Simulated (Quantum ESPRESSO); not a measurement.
# Al in BP: quadrupolar couplings

Host, cell and atoms relaxed with PBE and no dispersion term (field gradients by PBE PAW (JTH datasets; density from pw.x of a modified build of Quantum ESPRESSO, gradients reconstructed from it by a script), 20 Ha, k-mesh 8×8×4 through Γ):

```tsv
site	site symmetry	Vzz (10²¹ V/m²)	η_Q	∣C_Q∣ (MHz)
B (atoms 1, 2)	3m	under 0.2	–	under 0.19 (¹¹B)
P (atoms 3, 4)	3m	0.56	0.00	–
```

Its cell: a = b = 3.1992 Å, c = 5.3040 Å, α = β = 90.00°, γ = 120.00°.

Changed cell (atom 1 is the new one; 20 Ha, k-mesh 8×8×4 through Γ):

```yaml
crystal:
  lattice:
    - [3.51976, 0.00000, 0.00000]
    - [-1.75988, 3.04820, 0.00000]
    - [0.00000, 0.00000, 6.01590]
  atoms:
    - { symbol: Al, position: [0.66667, 0.33333, 0.50554] }
    - { symbol: B, position: [0.33333, 0.66667, 0.00568] }
    - { symbol: P, position: [0.66667, 0.33333, 0.90253] }
    - { symbol: P, position: [0.33333, 0.66667, 0.33625] }
```
The cell was made here from a computed Materials Project entry: one of 2 B replaced by Al, cell and atoms relaxed (PBE without dispersion, pw.x of Quantum ESPRESSO, symmetry kept). The parent is BP in P6₃mc; whether this form has been observed was not checked. The swapped cell is a model, not a known phase. Stability against distortions was not tested.

Quadrupole moments taken as inputs (sizes, barn, from the tables of PySCF and pymatgen): ¹¹B 0.0406, ²⁷Al 0.1466.

Principal values are ordered |Vxx| ≤ |Vyy| ≤ |Vzz|, η = (Vxx − Vyy)/Vzz, and C_Q = eQVzz/h is given by its size. Cores are frozen. Against all-electron runs on small test molecules, this scheme's |Vzz| missed by +19 % on B. P had no test against all-electron runs. The structure is static (0 K, no zero-point motion).

Q: What do the sites of the changed cell show?

A: 
```json
[
 {"site": "Al (atom 1)", "distance to atom 1 (Å)": "–", "Vzz (10²¹ V/m²)": "under 0.2", "η_Q": "–", "∣C_Q∣ (MHz)": "under 0.69"},
 {"site": "B (atom 2)", "distance to atom 1 (Å)": "3.63", "Vzz (10²¹ V/m²)": "-0.34", "η_Q": "0.00", "∣C_Q∣ (MHz)": "0.33"},
 {"site": "P1 (atom 3)", "distance to atom 1 (Å)": "2.39", "Vzz (10²¹ V/m²)": "-3.15", "η_Q": "0.00", "∣C_Q∣ (MHz)": "–"},
 {"site": "P2 (atom 4)", "distance to atom 1 (Å)": "2.27", "Vzz (10²¹ V/m²)": "5.58", "η_Q": "0.00", "∣C_Q∣ (MHz)": "–"}
]
```
The swap repeats in every cell, so this is an ordered compound and not a dilute impurity.
